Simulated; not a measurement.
**KSrCeNbO6 (F-43m): G0W0 under other settings**

A base run on KSrCeNbO6 (F-43m), then changed inputs.

Program: an electronic-structure code. Level of theory: G0W0 on PBE, plane waves, PAW; PAW set soft_1. Results are calculated unless marked as measured.

In doubt: one-shot GW on d or f shells is unsure, so the values of those runs are not to be relied on.

### Step 1. The structure

It takes space group F-43m (No. 216, cubic). The conventional cell has a = 8.506 Å, b = 8.506 Å, c = 8.506 Å, α = 90.00°, β = 90.00°, γ = 90.00°. K has 12 O at 3.01 Å nearest. Sr has 12 O at 3.01 Å nearest. Nearest to Ce lie 6 O at 2.24 Å. Nb has 6 O at 2.02 Å nearest. O has 1 Nb at 2.02 Å and 1 Ce at 2.24 Å and 2 K at 3.01 Å and 2 Sr at 3.01 Å nearest. Farther neighbours and most contacts between anions are not listed.

The cell and positions are those that the Materials Project relaxed with its own functionals (PBE, PBE+U or r2SCAN), kept fixed. Spin-orbit coupling is left out unless a step names it.

### Step 2. The base run: 2×2×2 mesh, 392 empty bands, screening to 108 eV, PAW set soft_1 files

G0W0 replaces the xc potential by the self-energy, built once from these orbitals. Only a window of levels is corrected, while the sums run over the empty bands that the input names. This step takes PAW set soft_1 files.

File input.yaml:

```yaml
crystal:
  lattice:
    - [0.0, 4.25313035, 4.25313035]
    - [4.25313035, 0.0, 4.25313035]
    - [4.25313035, 4.25313035, 0.0]
  atoms:
    - { symbol: K, position: [0.75, 0.75, 0.75] }
    - { symbol: Sr, position: [0.25, 0.25, 0.25] }
    - { symbol: Ce, position: [0.0, 0.0, 0.0] }
    - { symbol: Nb, position: [0.5, 0.5, 0.5] }
    - { symbol: O, position: [0.73719106, 0.26280894, 0.26280894] }
    - { symbol: O, position: [0.26280894, 0.73719106, 0.73719106] }
    - { symbol: O, position: [0.73719106, 0.73719106, 0.26280894] }
    - { symbol: O, position: [0.26280894, 0.26280894, 0.73719106] }
    - { symbol: O, position: [0.26280894, 0.73719106, 0.26280894] }
    - { symbol: O, position: [0.73719106, 0.26280894, 0.73719106] }
kpoints:
  mp_grid: { grid: [2, 2, 2] }
hamiltonian:
  xc: pbe
  pseudopotentials: { kind: paw, paw: { folder: soft_1 } }
scf:
  occupations: { method: fixed }
gw:
  n_empty_bands: 392
  ecut_chi: 108
  qp_bands: [v3, c3]
  qp_kpoints: band_edges
  screening: { model: contour_deformation }
```

The run is started by

```
$ dft run input.yaml --threads 2 --pin off --max-ram 92160MiB --backend cuda --events-out ev --progress --plain --runs-dir out --devices 1 --max-vram 13GiB
```

Numbers of over 12 decimals in the logs are rounded to 6 here.

The program printed:

```text
GPUs: using 1 of 1 available (devices: 1).
Engine: dft, x86_64-unknown-linux-gnu
Pseudopotentials: kind: paw
Pseudopotential: K, paw, valence charge 9, recommended cutoff 420 eV (normal), soft_1/K.paw
Pseudopotential: Sr, paw, valence charge 10, recommended cutoff 420 eV (normal), soft_1/Sr.paw
Pseudopotential: Ce, paw, valence charge 12, recommended cutoff 420 eV (normal), soft_1/Ce.paw
Pseudopotential: Nb, paw, valence charge 13, recommended cutoff 420 eV (normal), soft_1/Nb.paw
Pseudopotential: O, paw, valence charge 6, recommended cutoff 420 eV (normal), soft_1/O.paw
Functional definition: PBE
  parameter kappa = 0.804
  parameter beta = 0.066725
  exchange = pbe_x(kappa = kappa, mu = beta*pi^2/3)
  correlation = pbe_c(beta = beta)
device memory: the entry about to start is reckoned to put 2.4 GiB on a device that reports 49.7 GiB free (of which the cap on the GPU budget leaves the run 13.0 GiB)
GPU FFT provider: cuFFT
GPU libraries: cuBLAS 13.8.2, cuFFT 12.4.0, cuSOLVER 12.3.4
Crystal: 10 atoms, lattice volume = 153.871 Å³
Basis set: ecut = 420 eV, 2975 PW (Γ)
Bands: 50, of which v1, the nominal top of the filled ones, is band 40 counted from 1 (39 counted from 0)
Symmetry: 24 space group operations
Space group: F-43m (ITA 216), of the structure as read, at distance tolerance 5.4e-5 Å
k-points: 3 of 8
Non-local potential: K, projectors of the file, l = 0: 3, l = 1: 2, l = 2: 2
Non-local potential: Sr, projectors of the file, l = 0: 3, l = 1: 2, l = 2: 2
Non-local potential: Ce, projectors of the file, l = 0: 3, l = 1: 2, l = 2: 2, l = 3: 3
Non-local potential: Nb, projectors of the file, l = 0: 3, l = 1: 2, l = 2: 2, l = 3: 1
Non-local potential: O, projectors of the file, l = 0: 2, l = 1: 2, l = 2: 1
PAW form: soft (Blöchl's): semilocal exchange-correlation on the pseudo side does not see the compensation charge
PAW one-centre angular grid: K, 110 points (default); XC on 64 Gauss nodes
PAW one-centre angular grid: Sr, 110 points (default); XC on 64 Gauss nodes
PAW one-centre angular grid: Ce, 590 points (default); XC on 64 Gauss nodes
PAW one-centre angular grid: Nb, 590 points (default); XC on 64 Gauss nodes
PAW one-centre angular grid: O, 110 points (default); XC on 64 Gauss nodes
Initial density: superposition of atomic densities (chi_scale 0.1, normalization cell, long waves kept (reshape's long-wave potential 0.01 eV rms))
Initial wavefunctions: pseudopotential atomic-orbital guess
GPU buffer pool allocated for 91125 grid points (all kernels)
GPU transforms: local potential and band sums: pruned to the plane-wave sphere, on 45×45×45
Functional: x = pbe(κ = 0.804, μ = 0.219515), c = pbe(β = 0.066725)
[...]
E_local      = -4667.494213  (includes V_loc(G=0)·N_el)
  E_nonlocal   = 745.049387
  E_hartree    = 1606.272873
  E_xc         = -1057.073580
  E_vxc        = -1247.040293  (∫ρ·V_xc dr)
  E_paw        = -13100.438435  (= ΣΔE_a)
  E_vpaw       = -526.071631  (= ΣTr[D̂ρ^β])
  E_aug_tail   = 0.004536  (compensation charges beyond the density's cutoff)
  E_ewald      = -5262.551516
  E_smearing   = -0.000000  (= −TS)
  E_closure    = -0.000000  (closes the sum)
  Σ components = -19628.027692   (vs F -19628.027692, Δ=0.00e0)
--- Band table (eV) ---
  k-point 0: bands = [... 36 lower, 7.0971, 7.7386, 7.7386, 7.7386, 9.8313, 10.1363, 10.1363, 10.1363, ... 6 higher]
  k-point 1: bands = [... 36 lower, 7.0536, 7.1780, 7.1780, 7.2877, 9.8394, 9.9141, 9.9141, 10.1948, ... 6 higher]
  k-point 2: bands = [... 36 lower, 7.2832, 7.2832, 7.3314, 7.6984, 9.8422, 10.1016, 10.1016, 10.1371, ... 6 higher]
--- G₀W₀: contour deformation, 6 samples at zero and on the imaginary axis and 1 off it, 8 q-points, 392 empty bands' worth ---
  eigenvalues of the whole cell's RPA ε∞ on this k-mesh (on a slab, of 1 + 4πα/V) = 5.5592, 5.5592, 5.5592; static W/v taken at q = 0 is 0.179881
  bands read: the sum over 432 bands ends inside a degenerate multiplet in 1 slot, whose members it reads at an even weight; the widest, k=2: bands 432 to 433 (counted from 1) at 1/2 each
  gw.qp_kpoints: band_edges: 3 of 3 stored k-points solved, in 1 pass; an edge of the gap read off the rows below is read off those points alone
  `?` marks the rows in doubt; gw_qp.tsv's column doubts and the gw_qp event give each row's grounds
    ik  band        ε_KS         Σx   Σc(E_QP)       V_xc       Z   E_QP_lin       E_QP  E_QP is
     0    38      7.7386   -25.5971     4.8030   -20.5130  0.7037     7.4555     7.4575  root
     0    39      7.7386   -25.5971     4.8030   -20.5130  0.7037     7.4555     7.4575  root
     0    40      7.7386   -25.5971     4.8030   -20.5130  0.7037     7.4555     7.4575  root
     0    41      9.8313   -22.4803   -12.8904   -37.3629  0.5678    12.2684    11.8235  root ?
     0    42     10.1363   -23.4987   -12.1732   -37.6529  0.5675    12.5320    12.1174  root ?
     0    43     10.1363   -23.4987   -12.1732   -37.6529  0.5675    12.5320    12.1174  root ?
     1    38      7.1780   -24.8891     4.5516   -20.0616  0.6964     6.8999     6.9021  root
     1    39      7.1780   -24.8891     4.5516   -20.0616  0.6964     6.8999     6.9021  root
     1    40      7.2877   -25.2882     4.6116   -20.4344  0.6932     7.0440     7.0456  root
     1    41      9.8394   -22.5459   -12.9273   -37.4644  0.5669    12.2799    11.8305  root ?
     1    42      9.9141   -22.3106   -11.4216   -35.7347  0.5920    12.2900    11.9166  root ?
     1    43      9.9141   -22.3106   -11.4216   -35.7347  0.5920    12.2900    11.9166  root ?
     2    38      7.2832   -26.7440     4.0693   -22.6005  0.7098     7.2089     7.2090  root
     2    39      7.3314   -26.6439     4.1415   -22.3876  0.7138     7.2162     7.2165  root
     2    40      7.6984   -25.4671     4.7817   -20.4006  0.7037     7.4117     7.4137  root
     2    41      9.8422   -22.5705   -12.9447   -37.5054  0.5665    12.2840    11.8325  root ?
     2    42     10.1016   -23.4536   -12.2602   -37.7151  0.5686    12.5206    12.1028  root ?
     2    43     10.1016   -23.4536   -12.2602   -37.7151  0.5686    12.5206    12.1028  root ?
[key lines of the parts left out:]
SCF converged after 12 iterations
Free energy (F): -19628.027692 eV
Fermi energy:    7.738618 eV
```

Run time: 6 s. Hardware: 1 × NVIDIA H100 80GB HBM3 (shared by 6 runs) with 2 threads of AMD EPYC 7R13 (Zen 3), shared host; peak memory 1.3 GiB.

Numbers from this step:

- bands summed: 432
- RPA ε∞ on this mesh (eigenvalues): 5.559, 5.559, 5.559
- plane waves in the screening matrix: 387
- q-points in the mesh: 8
- G0W0 gap on the mesh: 4.366 eV
- k of the valence top: 0, 0, 0
- k of the conduction bottom: 0, 0, 0
- starting gap on the mesh: 2.093 eV
- Z at the valence top: 0.7037
- Z at the conduction bottom: 0.5678
- least direct G0W0 gap on the computed points: 4.366 eV

The gap on the mesh goes from 2.09 eV to 4.37 eV, a correction of +2.27 eV. The program marks an edge row as in doubt. Between the two edge states, bare exchange in place of the xc potential would open the gap by 19.97 eV, and correlation takes back 17.69 eV.

### Step 3. Variant: norm-conserving files, smooth pair densities

This step: G0W0 on PBE, plane waves, norm-conserving pseudopotentials.

input.yaml: that of step 2 with these lines changed.

```diff
@@ -20,3 +20,3 @@
   xc: pbe
-  pseudopotentials: { kind: paw, paw: { folder: soft_1 } }
+  pseudopotentials: { kind: nc }
 scf:
@@ -24,4 +24,4 @@
 gw:
-  n_empty_bands: 392
-  ecut_chi: 108
+  n_empty_bands: 250
+  ecut_chi: 80
   qp_bands: [v3, c3]
@@ -29 +29,2 @@
   screening: { model: contour_deformation }
+  pair_densities: pseudo
```

The run is started by

```
$ dft run input.yaml --threads 2 --pin off --max-ram 92160MiB --backend cpu --events-out ev --progress --plain --runs-dir out
```

The program printed:

```text
Error: no pseudopotential record for Ce at <dir> Nothing was run.
  By this build's list the table `kind: nc`, `accuracy: standard` of `hamiltonian.pseudopotentials` has no Ce in this build's library.
Fix: take Ce from another table that serves this run, or name a record of your own for Ce alone.
  `kind`, and `accuracy` or `source` (`level` with this project's own files alone, `core` of norm-conserving files with no table named), under `hamiltonian.pseudopotentials` apply to every element of the deck. For PBE this build's library has files of Ce, which may not all serve this run, under
    kind: nc       accuracy: lanthanide_3plus (`lanthanide_3plus` for 3+ ions alone)
    kind: paw      source: dft or jth, or accuracy: standard or stringent (the limits of `source: dft`: that key's Limitations)
  To change Ce alone, name a record of the deck's `kind` under `hamiltonian.pseudopotentials.paw`, as `Ce: <path>` (`python -m dft.pseudopotential add <file.upf> <file.paw>` makes one from a UPF file).
  `python` is the interpreter of the environment that holds the engine's wheel, or a checkout's `.venv/bin/python`.
```

Run time: 0.06 s. Hardware: 2 threads; peak memory 0.073 GiB.

Against the base:

```tsv
setting	base	variant
files	PAW set soft_1	norm-conserving
empty bands	392	250
screening cutoff (eV)	108	80
pair densities	-	pseudo
```

The run ended with an error.

The program's message: “Error: no pseudopotential record for Ce at <dir> Nothing was run.”

### Step 4. Variant: starting point

This step: G0W0 on LDA, plane waves, PAW; PAW set soft_1.

input.yaml: that of step 3 with these lines changed.

```diff
@@ -19,4 +19,4 @@
 hamiltonian:
-  xc: pbe
-  pseudopotentials: { kind: nc }
+  xc: lda
+  pseudopotentials: { kind: paw, paw: { folder: soft_1 }, xc_functional: pbe }
 scf:
@@ -24,4 +24,4 @@
 gw:
-  n_empty_bands: 250
-  ecut_chi: 80
+  n_empty_bands: 349
+  ecut_chi: 100
   qp_bands: [v3, c3]
@@ -29,2 +29 @@
   screening: { model: contour_deformation }
-  pair_densities: pseudo
```

The run is started by

```
$ dft run input.yaml --threads 2 --pin off --max-ram 92160MiB --backend cuda --events-out ev --progress --plain --runs-dir out --devices 1 --max-vram 13GiB
```

The program printed:

```text
GPUs: using 1 of 1 available (devices: 1).
[...]
GPU FFT provider: cuFFT
GPU libraries: cuBLAS 13.8.2, cuFFT 12.4.0, cuSOLVER 12.3.4
Crystal: 10 atoms, lattice volume = 153.871 Å³
Basis set: ecut = 420 eV, 2975 PW (Γ)
Bands: 50, of which v1, the nominal top of the filled ones, is band 40 counted from 1 (39 counted from 0)
[... 1 set-up line left out ...]
[...]
k-points: 3 of 8
[...]
GPU buffer pool allocated for 91125 grid points (all kernels)
[...]
SCF iter   1: F=—  HF=-19132.068303 eV  |F-HF|=—  |Δ(HF+E_count)|=         —  Δρ=2.19e-1  dr2=1.38e2  ethr=3.10e-3  ⟨swp⟩=5.0  Hψ=498  notcnv=0  defer=15
[...]
SCF iter  16: F=-19125.897171 eV  HF=-19125.897171 eV  |F-HF|=7.40e-9  |Δ(HF+E_count)|=   1.71e-7  Δρ=2.18e-6  dr2=8.77e-9  ethr=1.25e-10  ⟨swp⟩=8.0  Hψ=673  notcnv=0
SCF 1 converged in 16 iterations: F = -19125.897171 eV  dr2 = 8.77e-9
[...]
NSCF: frozen V_eff on 3 k-points
[...]
G₀W₀ screening: q 1/3
[... further progress lines ...]
[...]
SCF converged after 16 iterations
Free energy (F): -19125.897171 eV
[...]
Internal energy: -19125.897171 eV  (E = F + TS)
E sigma→0 (E₀):  -19125.897171 eV
Fermi energy:    7.351163 eV
[...]
--- Band table (eV) ---
  k-point 0: bands = [... 36 lower, 6.7056, 7.3512, 7.3512, 7.3512, 9.4167, 9.7147, 9.7147, 9.7147, ... 6 higher]
  k-point 1: bands = [... 36 lower, 6.6537, 6.7729, 6.7729, 6.8904, 9.4266, 9.4837, 9.4837, 9.7753, ... 6 higher]
  k-point 2: bands = [... 36 lower, 6.8906, 6.8906, 6.9345, 7.3091, 9.4301, 9.6786, 9.6786, 9.7152, ... 6 higher]
[...]
0    38      7.3512   -25.4987     4.7460   -20.6230  0.7043     7.2211     7.2215  root
     0    39      7.3512   -25.4987     4.7460   -20.6230  0.7043     7.2211     7.2215  root
     0    40      7.3512   -25.4987     4.7460   -20.6230  0.7043     7.2211     7.2215  root
     0    41      9.4167   -22.4593   -12.9496   -37.7068  0.5689    12.1120    11.7147  root ?
     0    42      9.7147   -23.5283   -12.2506   -38.0527  0.5682    12.3705    11.9885  root ?
     0    43      9.7147   -23.5283   -12.2506   -38.0527  0.5682    12.3705    11.9885  root ?
     1    38      6.7729   -24.7717     4.4694   -20.2073  0.6971     6.6777     6.6780  root
     1    39      6.7729   -24.7717     4.4694   -20.2073  0.6971     6.6777     6.6780  root
     1    40      6.8904   -25.1796     4.5369   -20.5703  0.6939     6.8179     6.8181  root
     1    41      9.4266   -22.5454   -12.9952   -37.8391  0.5677    12.1249    11.7252  root ?
     1    42      9.4837   -22.2718   -11.5260   -36.0341  0.5938    12.1334    11.7200  root ?
     1    43      9.4837   -22.2718   -11.5260   -36.0341  0.5938    12.1334    11.7200  root ?
     2    38      6.8906   -26.7457     4.0571   -22.8054  0.7101     7.0071     7.0074  root
     2    39      6.9345   -26.6455     4.1350   -22.5894  0.7141     7.0132     7.0134  root
     2    40      7.3091   -25.3631     4.7221   -20.5099  0.7043     7.1776     7.1780  root
     2    41      9.4301   -22.5764   -13.0146   -37.8902  0.5672    12.1297    11.7293  root ?
     2    42      9.6786   -23.4834   -12.3482   -38.1237  0.5693    12.3619    11.9708  root ?
     2    43      9.6786   -23.4834   -12.3482   -38.1237  0.5693    12.3619    11.9708  root ?
```

Run time: 9.9 s. Hardware: 1 × NVIDIA H100 80GB HBM3 (shared by 6 runs) with 2 threads; peak memory 1.2 GiB.

The G0W0 gap on the mesh is 4.493 eV.

Against the base:

```tsv
setting	base	variant
start	PBE	LDA
empty bands	392	349
screening cutoff (eV)	108	100
```

```tsv
quantity	variant	base
starting gap on the mesh	2.066	2.093
G0W0 gap on the mesh	4.493	4.366
least direct G0W0 gap on the computed points	4.493	4.366
Z at the valence top	0.704	0.704
Z at the conduction bottom	0.569	0.568
```

### Step 5. What came out

* base: 4.37 eV, 6 s
* norm-conserving files, smooth pair densities: refused, 0.06 s
* starting point: 4.49 eV, 9.9 s

In words: Norm-conserving files, smooth pair densities: the run ended as refused. Starting point: the gap moves by +0.13 eV. The variant differs from the base in start, empty bands and screening cutoff together, so the change can't be laid to one of them. All runs here use a coarse mesh and modest cutoffs; they test settings and are not final values. The 2×2×2 mesh is coarse for this cell (its supercell is 12 Å along the shortest edge). The RPA ε∞ on it, from the PBE start, is 5.56; such meshes misread the long-range screening, most where the gap is narrow. Empty 4f levels lie among the conduction bands. Their place in the start is unsure; it enters the screening, and the edge itself where they lie low. The runs have no spin polarisation. For a closed low-spin shell that is the natural state; where a d or f shell is open it is a constraint, and the gap is then not the crystal's own. The compound holds f electrons or empty f levels, where one-shot G0W0 is unsure. The many-body steps are scalar-relativistic: spin-orbit coupling is not in them. The program marks a band-edge row as in doubt, so the gap is less sure than its digits.

[Paths, hosts, dates, memory and timing lines, banners, echoed tables and standing remarks are left out of the program output.]

[Logs are printed without paths, hosts, clocks, repeated set-up lines and the standing remarks that a program may print on its own settings, such as how far it seeks lower states.]

[Runs of the session that timed out or met a known fault of the program may be left out.]

[Cells called generated may have been cut or substituted from an entry of the Crystallography Open Database or the Materials Project.]

[Hosts, paths, dates, database ids (printed as entryN), source tags and the programs' standing remarks are cut or masked in the printed files.]
